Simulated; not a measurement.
# P on Cu(110): change of the work function

Wanted: Δφ(θ) for P/Cu(110), starting from the hollow site.

Method: plane-wave DFT, PBE, built-in PAW.

This is a report of a sequence of runs, with most program output left out.

### 1. Starting point

The cell holds 4 atoms: 4 Cu. Its edges and angles: a = 3.610 Å, b = 2.553 Å, c = 21.829 Å, α = 90.0°, β = 90.0°, γ = 90.0°. Vacuum lies along c.

### 2. The clean slab

The bare slab comes first, as the zero from which every change is counted. The two lowest layers are held at bulk places and the upper ones relax. The dipole correction removes the false field that a one-sided slab makes across the periodic vacuum, so each face gets a flat vacuum level of its own.

input.yaml reads:

```yaml
crystal:
  lattice:
    - [3.61, 0.0, 0.0]
    - [0.0, 2.5526554801, 0.0]
    - [0.0, 0.0, 21.8289832201]
  atoms:
    - { symbol: Cu, position: [0.5, 0.5, 0.412295887] }
    - { symbol: Cu, position: [0.0, 0.0, 0.4707652957] }
    - { symbol: Cu, position: [0.5, 0.5, 0.5292347043] }
    - { symbol: Cu, position: [0.0, 0.0, 0.587704113] }
kpoints:
  mp_grid: { grid: [12, 12, 1] }
hamiltonian:
  xc: pbe
scf:
  occupations: { method: fermi_dirac, width: 0.1 }
  convergence: { dr2_threshold: 1.0e-08 }
efield:
  axis: 3
  dipole_correction: true
  ramp_position: 0.97
  ramp_width: 0.06
relax:
  f_tol: 0.02
  max_steps: 60
  constraints: [{ sites: [0, 1] }]
output:
  write_potential: true
  write_density: true
  volumetric_format: npy
```

Started as:

```bash
> dft run input.yaml --threads 4 --pin off --max-ram 16384MiB --backend cpu --events-out ev --progress --plain --runs-dir out
```

Run time: 37 s. Hardware: 4 threads of Arm Neoverse V1, shared host; peak memory 0.68 GiB; 2.4 min of CPU time.

Relaxation path:

```csv
step,energy less that of the first step (eV),largest force component (eV/Å)
1,0.0000,0.4337
2,-0.0113,0.3031
3,-0.0216,0.0062
```

Forces are held to the 4 operations that the run works with; a distortion that breaks them can't arise in this run.

The atoms that moved most (Å):

```csv
atom,dx,dy,dz,length
Cu3,0.000,0.000,0.076,0.076
Cu4,0.000,0.000,-0.034,0.034
```

The relaxed structure:

```xyz
4
Lattice="3.6100 0.0000 0.0000 0.0000 2.5527 0.0000 0.0000 0.0000 21.8290" Properties=species:S:1:pos:R:3
Cu    1.8050    1.2763    9.0000
Cu    0.0000    0.0000   10.2763
Cu    1.8050    1.2763   11.6287
Cu    0.0000    0.0000   12.7950
```

Numbers from this step:

```yaml
energy_at_zero_smearing: -26498.8397 eV
work_function_upper_face: 4.434 eV
dipole_along_the_normal: -3.62e-4 e·Å
```

Running mean over 1.276 Å of the planar mean; the ramp of the sawtooth is left out. The electron's electrostatic potential energy less the Fermi level by z:

z (Å), electron's electrostatic potential energy less the Fermi level (eV) and a bar from the least value:
```
     2.91       4.43 ##############################
     3.35       4.43 ##############################
     3.78       4.43 ##############################
     4.22       4.43 ##############################
     4.66       4.43 ##############################
     5.09       4.42 ##############################
     5.53       4.42 ##############################
     5.97       4.41 ##############################
     6.40       4.37 ##############################
     6.84       4.26 ##############################
     7.28       3.93 #############################
     7.71       2.84 ###########################
     8.15      -0.36 ####################
     8.59      -4.66 ###########
     9.02      -7.63 ####
     9.46      -8.48 ##
     9.90      -8.65 ##
    10.33      -8.48 ##
    10.77      -8.18 ###
    11.06      -8.21 ###
    11.50      -8.77 ##
    11.93      -9.61 
    12.37      -9.54 
    12.81      -8.07 ###
    13.24      -4.48 ###########
    13.68      -0.07 ####################
    14.12       2.99 ###########################
    14.55       3.97 #############################
    14.99       4.27 ##############################
    15.43       4.38 ##############################
    15.86       4.41 ##############################
    16.30       4.43 ##############################
    16.74       4.43 ##############################
    17.17       4.43 ##############################
    17.61       4.43 ##############################
    18.05       4.43 ##############################
    18.48       4.43 ##############################
    18.92       4.43 ##############################
```

The relaxation took 3 steps and lowered the energy by 0.022 eV; the largest force on the free atoms ends at 0.0062 eV/Å.

The work function of the upper face is 4.43 eV.

### 3. Adsorbate added, k-mesh 4×4×1, coverage 0.111 ML

System of this step: Cu36P (P/Cu(110)). The cell holds 37 atoms: 36 Cu and 1 P. Cell: a = 10.830 Å, b = 7.658 Å, c = 22.878 Å, α = 90.0°, β = 90.0°, γ = 90.0°. Vacuum lies along c.

The clean slab as it ended is repeated in the plane and the adsorbate is set on one face; the cell's size fixes the coverage, and the k-mesh shrinks with it to keep the sampling density about even. Adsorbate and upper layers relax, since the dipole depends on the height.

input.yaml reads:

```yaml
crystal:
  lattice:
    - [10.83, 0.0, 0.0]
    - [0.0, 7.6579664403, 0.0]
    - [0.0, 0.0, 22.8780594899]
  atoms:
    - { symbol: Cu, position: [0.1666666667, 0.1666666667, 0.3933900077] }
    - { symbol: Cu, position: [0.0, 0.0, 0.4491782944] }
    - { symbol: Cu, position: [0.1666666667, 0.1666666667, 0.5082902979] }
    - { symbol: Cu, position: [0.0, 0.0, 0.5592712463] }
    - { symbol: Cu, position: [0.1666666667, 0.5, 0.3933900077] }
    - { symbol: Cu, position: [0.0, 0.3333333333, 0.4491782944] }
    - { symbol: Cu, position: [0.1666666667, 0.5, 0.5082902979] }
    - { symbol: Cu, position: [0.0, 0.3333333333, 0.5592712463] }
[... 25 atom lines left out ...]
    - { symbol: Cu, position: [0.6666666667, 0.6666666667, 0.4491782944] }
    - { symbol: Cu, position: [0.8333333333, 0.8333333333, 0.5082902979] }
    - { symbol: Cu, position: [0.6666666667, 0.6666666667, 0.5592712463] }
    - { symbol: P, position: [0.1666666667, 0.1666666667, 0.6066099923] }
kpoints:
  mp_grid: { grid: [4, 4, 1] }
hamiltonian:
  xc: pbe
scf:
  occupations: { method: fermi_dirac, width: 0.1 }
  convergence: { dr2_threshold: 1.0e-08 }
efield:
  axis: 3
  dipole_correction: true
  ramp_position: 0.97
  ramp_width: 0.06
relax:
  f_tol: 0.02
  max_steps: 60
  constraints:
    - { sites: [0, 1, 4, 5, 8, 9, 12, 13, 16, 17, 20, 21, 24, 25, 28, 29, 32, 33] }
output:
  write_potential: true
  write_density: true
  volumetric_format: npy
```

It took 42 min on 4 threads; peak memory 12 GiB; 2.6 h of CPU time.

The steps of the relaxation:

```csv
step,energy less that of the first step (eV),largest force component (eV/Å)
1,0.0000,1.0077
2,-0.1028,0.8040
3,-0.2166,0.3252
4,-0.2107,0.2190
5,-0.2340,0.0182
```

Relaxation step 4 was tried and not accepted.

The run keeps the 4 symmetry operations that it works with, so distortions that break them were not tested.

The atoms that moved most (Å):

```csv
atom,dx,dy,dz,length
Cu3,0.000,0.000,-0.180,0.180
Cu16,-0.087,-0.006,0.070,0.112
Cu20,-0.087,0.006,0.070,0.112
Cu4,0.087,-0.006,0.070,0.112
Cu8,0.087,0.006,0.070,0.112
P37,0.000,0.000,-0.085,0.085
Cu11,0.000,-0.024,-0.044,0.051
Cu7,0.000,0.024,-0.044,0.051
```

The relaxed structure:

```cif
data_structure
_symmetry_space_group_name_H-M 'P 1'
_symmetry_Int_Tables_number 1
_cell_length_a 10.8300
_cell_length_b 7.6580
_cell_length_c 22.8781
_cell_angle_alpha 90.000
_cell_angle_beta 90.000
_cell_angle_gamma 90.000
_cell_volume 1897.41
loop_
_atom_site_label
_atom_site_type_symbol
_atom_site_fract_x
_atom_site_fract_y
_atom_site_fract_z
_atom_site_occupancy
Cu1 Cu 0.16667 0.16667 0.39339 1
Cu2 Cu 0.00000 0.00000 0.44918 1
Cu3 Cu 0.16667 0.16667 0.50044 1
Cu4 Cu 0.00807 0.99917 0.56232 1
Cu5 Cu 0.16667 0.50000 0.39339 1
Cu6 Cu 0.00000 0.33333 0.44918 1
Cu7 Cu 0.16667 0.50319 0.50635 1
Cu8 Cu 0.00807 0.33416 0.56232 1
Cu9 Cu 0.16667 0.83333 0.39339 1
Cu10 Cu 0.00000 0.66667 0.44918 1
Cu11 Cu 0.16667 0.83014 0.50635 1
Cu12 Cu 0.00017 0.66667 0.55891 1
Cu13 Cu 0.50000 0.16667 0.39339 1
Cu14 Cu 0.33333 0.00000 0.44918 1
Cu15 Cu 0.49696 0.16667 0.50879 1
Cu16 Cu 0.32527 0.99917 0.56232 1
Cu17 Cu 0.50000 0.50000 0.39339 1
Cu18 Cu 0.33333 0.33333 0.44918 1
Cu19 Cu 0.49720 0.49689 0.50916 1
Cu20 Cu 0.32527 0.33416 0.56232 1
Cu21 Cu 0.50000 0.83333 0.39339 1
Cu22 Cu 0.33333 0.66667 0.44918 1
Cu23 Cu 0.49720 0.83644 0.50916 1
Cu24 Cu 0.33316 0.66667 0.55891 1
Cu25 Cu 0.83333 0.16667 0.39339 1
Cu26 Cu 0.66667 0.00000 0.44918 1
Cu27 Cu 0.83637 0.16667 0.50879 1
Cu28 Cu 0.66667 0.00059 0.55833 1
Cu29 Cu 0.83333 0.50000 0.39339 1
Cu30 Cu 0.66667 0.33333 0.44918 1
Cu31 Cu 0.83613 0.49689 0.50916 1
Cu32 Cu 0.66667 0.33275 0.55833 1
Cu33 Cu 0.83333 0.83333 0.39339 1
Cu34 Cu 0.66667 0.66667 0.44918 1
Cu35 Cu 0.83613 0.83644 0.50916 1
Cu36 Cu 0.66667 0.66667 0.55800 1
P37 P 0.16667 0.16667 0.60288 1
```

Numbers from this step:

* energy at zero smearing: -239246.3522 eV
* work function, upper face: 4.645 eV
* work function, lower face: 4.367 eV
* dipole along the normal: -0.1275 e·Å
* step between the vacuum levels: 0.2782 eV

Running mean over 1.276 Å of the planar mean; the ramp of the sawtooth is left out. Table of electron's electrostatic potential energy less the Fermi level by z:

z (Å), electron's electrostatic potential energy less the Fermi level (eV) and a bar from the least value:
```
        4       4.37 #############################
        5       4.36 #############################
        6       4.34 #############################
        7       4.12 #############################
        8       0.94 ######################
        9      -7.54 ####
       10      -8.67 #
       11      -8.34 ##
       12      -9.35 
       13      -7.35 ####
       14       1.11 ######################
       15       4.22 #############################
       16       4.62 ##############################
       17       4.64 ##############################
       18       4.64 ##############################
       19       4.64 ##############################
```

The relaxation took 5 steps and lowered the energy by 0.23 eV; the largest force on the free atoms ends at 0.018 eV/Å.

The covered face has 4.64 eV, +0.21 eV against the clean one; the bare back face has moved by -0.06 eV, a measure of how thin the slab is.

### 4. Adsorbate added, k-mesh 6×6×1, coverage 0.25 ML

System of this step: Cu16P (P/Cu(110)). The cell holds 17 atoms: 16 Cu and 1 P. Its edges and angles: a = 7.220 Å, b = 5.105 Å, c = 22.878 Å, α = 90.0°, β = 90.0°, γ = 90.0°. Vacuum lies along c.

Another coverage, to see how the dipoles act on each other as their distance changes.

input.yaml reads:

```yaml
crystal:
  lattice:
    - [7.22, 0.0, 0.0]
    - [0.0, 5.1053109602, 0.0]
    - [0.0, 0.0, 22.8780594899]
  atoms:
    - { symbol: Cu, position: [0.25, 0.25, 0.3933900077] }
    - { symbol: Cu, position: [0.0, 0.0, 0.4491782944] }
    - { symbol: Cu, position: [0.25, 0.25, 0.5082902979] }
    - { symbol: Cu, position: [0.0, 0.0, 0.5592712463] }
    - { symbol: Cu, position: [0.25, 0.75, 0.3933900077] }
    - { symbol: Cu, position: [0.0, 0.5, 0.4491782944] }
    - { symbol: Cu, position: [0.25, 0.75, 0.5082902979] }
    - { symbol: Cu, position: [0.0, 0.5, 0.5592712463] }
    - { symbol: Cu, position: [0.75, 0.25, 0.3933900077] }
    - { symbol: Cu, position: [0.5, 0.0, 0.4491782944] }
    - { symbol: Cu, position: [0.75, 0.25, 0.5082902979] }
    - { symbol: Cu, position: [0.5, 0.0, 0.5592712463] }
    - { symbol: Cu, position: [0.75, 0.75, 0.3933900077] }
    - { symbol: Cu, position: [0.5, 0.5, 0.4491782944] }
    - { symbol: Cu, position: [0.75, 0.75, 0.5082902979] }
    - { symbol: Cu, position: [0.5, 0.5, 0.5592712463] }
    - { symbol: P, position: [0.25, 0.25, 0.6066099923] }
kpoints:
  mp_grid: { grid: [6, 6, 1] }
hamiltonian:
  xc: pbe
scf:
  occupations: { method: fermi_dirac, width: 0.1 }
  convergence: { dr2_threshold: 1.0e-08 }
efield:
  axis: 3
  dipole_correction: true
  ramp_position: 0.97
  ramp_width: 0.06
relax:
  f_tol: 0.02
  max_steps: 60
  constraints: [{ sites: [0, 1, 4, 5, 8, 9, 12, 13] }]
output:
  dos: { projected: true, e_range: [-8, 4] }
  write_potential: true
  write_density: true
  volumetric_format: npy
  elf: true
```

Wall time 8.7 min (4 threads); peak memory 4.4 GiB; 34 min of CPU time.

Relaxation path:

```csv
step,energy less that of the first step (eV),largest force component (eV/Å)
1,0.0000,0.9692
2,-0.0919,0.7811
3,-0.1908,0.3748
4,-0.2044,0.0360
5,-0.2048,0.0036
```

Forces are held to the 4 operations that the run works with; a distortion that breaks them can't arise in this run.

The atoms that moved most (Å):

```csv
atom,dx,dy,dz,length
Cu3,0.000,0.000,-0.189,0.189
P17,0.000,0.000,-0.122,0.122
Cu4,0.062,0.003,0.052,0.081
Cu8,0.062,-0.003,0.052,0.081
Cu16,-0.062,-0.003,0.052,0.081
Cu12,-0.062,0.003,0.052,0.081
Cu15,0.000,0.000,0.076,0.076
Cu7,0.000,0.000,-0.065,0.065
```

The relaxed structure:

```cif
data_structure
_symmetry_space_group_name_H-M 'P 1'
_symmetry_Int_Tables_number 1
_cell_length_a 7.2200
_cell_length_b 5.1053
_cell_length_c 22.8781
_cell_angle_alpha 90.000
_cell_angle_beta 90.000
_cell_angle_gamma 90.000
_cell_volume 843.29
loop_
_atom_site_label
_atom_site_type_symbol
_atom_site_fract_x
_atom_site_fract_y
_atom_site_fract_z
_atom_site_occupancy
Cu1 Cu 0.25000 0.25000 0.39339 1
Cu2 Cu 0.00000 0.00000 0.44918 1
Cu3 Cu 0.25000 0.25000 0.50004 1
Cu4 Cu 0.00864 0.00061 0.56154 1
Cu5 Cu 0.25000 0.75000 0.39339 1
Cu6 Cu 0.00000 0.50000 0.44918 1
Cu7 Cu 0.25000 0.75000 0.50546 1
Cu8 Cu 0.00864 0.49939 0.56154 1
Cu9 Cu 0.75000 0.25000 0.39339 1
Cu10 Cu 0.50000 0.00000 0.44918 1
Cu11 Cu 0.75000 0.25000 0.50867 1
Cu12 Cu 0.49136 0.00061 0.56154 1
Cu13 Cu 0.75000 0.75000 0.39339 1
Cu14 Cu 0.50000 0.50000 0.44918 1
Cu15 Cu 0.75000 0.75000 0.51162 1
Cu16 Cu 0.49136 0.49939 0.56154 1
P17 P 0.25000 0.25000 0.60126 1
```

Numbers from this step:

```yaml
energy_at_zero_smearing: -106752.1234 eV
work_function_upper_face: 4.914 eV
work_function_lower_face: 4.319 eV
dipole_along_the_normal: -0.1212 e·Å
step_between_the_vacuum_levels: 0.5951 eV
```

The density of states has structure finer than the step of the table below, so its rows give means over 0.25 eV, whole bins alone (the curve runs from -8 to 1.98 eV). Peaks (eV: height): -2.950: 96.1, -2.710: 86.5, -2.650: 68.0, -2.290: 86.1, -2.110: 75.9, -1.830: 98.8, -1.710: 102.

Table of density of states by energy, zero at the Fermi level; means over each step:

```csv
energy (eV),density of states (states/eV a cell)
-7.75,1.97
-7.50,1.98
-7.25,1.84
-7.00,2.16
-6.75,1.86
-6.50,2.44
-6.25,1.80
-6.00,1.97
-5.75,3.63
-5.50,4.95
-5.25,6.69
-5.00,10.6
-4.75,10.2
-4.50,16.7
-4.25,19.2
-4.00,27.7
-3.75,31.0
-3.50,38.3
-3.25,40.7
-3.00,64.9
-2.75,59.2
-2.50,52.6
-2.25,68.1
-2.00,62.2
-1.75,89.4
-1.50,55.8
-1.25,9.74
-1.00,8.45
-0.75,7.30
-0.50,3.32
-0.25,8.12
0.00,8.50
0.25,4.98
0.50,5.79
0.75,5.31
1.00,6.39
1.25,4.11
1.50,6.21
1.75,5.18
```

Projected DOS per atom over height of the atomic layer and energy from the Fermi level. Layers: Cu4 Cu4 Cu4 Cu4 P from below.

Values in states/eV, 22 rows by 5 columns, each cell a mean:
```
0.18 0.15 0.15 0.19 0.29
0.23 0.15 0.18 0.19 0.38
0.25 0.21 0.18 0.23 0.54
0.26 0.24 0.18 0.20 0.50
0.43 0.35 0.36 0.37 1.23
0.22 0.19 0.18 0.23 0.66
0.45 0.43 0.42 0.40 0.99
4.20 2.47 1.82 1.26 0.69
6.10 3.49 4.08 4.69 0.43
4.22 3.12 3.29 4.29 0.65
3.42 3.77 3.56 4.47 0.55
2.16 3.20 2.65 2.85 0.53
1.08 2.69 2.41 2.06 0.76
0.61 1.78 1.91 1.03 0.72
0.42 0.91 1.31 0.58 0.73
0.33 0.53 0.72 0.50 0.96
0.17 0.22 0.33 0.32 0.58
0.05 0.17 0.15 0.13 0.18
0.06 0.18 0.17 0.10 0.13
0.06 0.17 0.17 0.07 0.10
0.06 0.18 0.16 0.05 0.11
0.05 0.17 0.14 0.03 0.13
```
Columns: height of the atomic layer (Å) from 9 to 13.8 (not evenly spaced); rows upwards: energy from the Fermi level (eV) from -7.96 to 1.95.

Electrostatic potential energy in the ca plane at fractional y = 0.250, with atoms of Cu and P within 0.2 Å of it. With pseudopotentials it is smooth inside the atoms' cores, unlike the true potential.

Ten even steps from '0' (-50 eV) to '9' (5 eV), each cell a mean:
```
99999999999999999999999999999999999999999999
99999999999999999999999999999999999999999999
99999999865589987557999999999999999999999999
99999999620058973003899999999999999999999999
99999999500038961002799999999999999999999999
99999999720158973004899999999999999999999999
99999999865589987557999999999999999999999999
99999999998999999889999999999999999999999999
99999999999999999999999999999999999999999999
99999999999999999999989999999999999999999999
99999999999999999999999999999999999999999999
99999999987889988789988778999999999999999999
99999999742368863237874126899999999999999999
99999999610038840005850003899999999999999999
99999999610038840005850003899999999999999999
99999999742368863137874126899999999999999999
99999999987889988789988778999999999999999999
99999999999999999999999999999999999999999999
99999999999999899999989999999999999999999999
```
Columns run along c (16.0 Å, from fractional 0.23 to 0.93 of the cell; values clipped at the 3rd and 97th percentile), rows up along a (7.2 Å). Atoms in or near the plane, at fractional coordinates: Cu at (0.39, 0.25), Cu at (0.50, 0.25), Cu at (0.39, 0.75), Cu at (0.51, 0.75), P at (0.60, 0.25).

ELF in the ca plane at fractional y = 0.250, with atoms of Cu and P within 0.2 Å of it. It is the smooth field of the valence electrons, not physical close to the nuclei.

Ten even steps from '0' (0.00) to '9' (0.90), each cell a mean:
```
00000001122332222222222221100000000000000000
00000001111223222122222211000000000000000000
00000011112222221221222110000000000000000000
00000011135422212552122100000000000000000000
00000011249721213883122100000000000000000000
00000011135422212542122100000000000000000000
00000011112222221222222110000000000000000000
00000001111223222122222211000000000000000000
00000001122332222222222221100000000000000000
00000001122322222222222333210000000000000000
00000001112232222222234566531000000000000000
00000001111223322112357888863100000000000000
00000001123222222322477679985310000000000000
00000001148622225842473029996310000000000000
00000001148622225842473029996310000000000000
00000001123222212322477679985310000000000000
00000001111123321112357888863100000000000000
00000001112232222222234566531000000000000000
00000001122322222222222333210000000000000000
```
Columns run along c (16.0 Å, from fractional 0.23 to 0.93 of the cell), rows up along a (7.2 Å). Atoms in or near the plane, at fractional coordinates: Cu at (0.39, 0.25), Cu at (0.50, 0.25), Cu at (0.39, 0.75), Cu at (0.51, 0.75), P at (0.60, 0.25).

Valence density in the ca plane at fractional y = 0.250, with atoms of Cu and P within 0.2 Å of it. It is the smooth field of the valence electrons, not physical close to the nuclei.

Ten steps, logarithmic in the rise over the least value, from '0' (0 e/Å³) to '9' (46 e/Å³), each cell a mean:
```
00000000000000000000000000000000000000000000
00000000000000000000000000000000000000000000
00000000023210011331000000000000000000000000
00000000257731014774100000000000000000000000
00000000279841026995100000000000000000000000
00000000157631014773100000000000000000000000
00000000023210011331000000000000000000000000
00000000000000000000000000000000000000000000
00000000000000000000000000000000000000000000
00000000000000100000010000000000000000000000
00000000000000000000011100000000000000000000
00000000011110011111111111000000000000000000
00000000135521124541111111000000000000000000
00000000269841138972111011100000000000000000
00000000269841138972111011100000000000000000
00000000135421124541111111000000000000000000
00000000011110011110111110000000000000000000
00000000000000000000011100000000000000000000
00000000000000100000010000000000000000000000
```
Columns run along c (16.0 Å, from fractional 0.23 to 0.93 of the cell), rows up along a (7.2 Å). Atoms in or near the plane, at fractional coordinates: Cu at (0.39, 0.25), Cu at (0.50, 0.25), Cu at (0.39, 0.75), Cu at (0.51, 0.75), P at (0.60, 0.25).

The relaxation took 5 steps and lowered the energy by 0.20 eV; the largest force on the free atoms ends at 0.0036 eV/Å.

By hand: a sheet of dipoles makes a step −p/(ε₀A) in the electron's potential. With e/ε₀ = 180.95 V·Å, p = -0.1212 e·Å and A = 36.86 Å², that is −180.95 × (-0.1212) / 36.86 = +0.595 eV, and the two vacuum levels of the run differ by +0.595 eV.

The covered face has 4.91 eV, +0.48 eV against the clean one; the bare back face has moved by -0.11 eV, a measure of how thin the slab is.

(Part 1 of 2 ends here.)

[Logs are printed without paths, hosts, clocks, repeated set-up lines and the standing remarks that a program may print on its own settings, such as how far it seeks lower states.]

[Hosts, paths, dates, database ids (printed as entryN), source tags and the programs' standing remarks are cut or masked in the printed files.]

[Maps of the electrostatic potential energy from the program leave out the sawtooth potential of an applied field or a dipole correction, so their vacuum need not be flat; planar profiles and work functions include it.]
